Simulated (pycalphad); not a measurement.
All values are pycalphad results on the COST 507 light-alloy database (1999) (1 atm), not direct measurements. These are 1990s assessments: newer ones move some temperatures and phases. Amounts are mole fractions of atoms. Kinetics are ignored, which matters at the lower temperatures.

Q: Give the equilibrium state of Ti-27.5Ta (at.%) at 577 °C.

A: hcp, fraction 0.557, with 3.2 Ta at.%; bcc, fraction 0.443, with 58.0 Ta at.%.

Q: Give the equilibrium state of Ti-27.5Ta (at.%) at 1927 °C.

A: liquid, fraction 0.586, with 22.4 Ta at.%; bcc, fraction 0.414, with 34.7 Ta at.%.
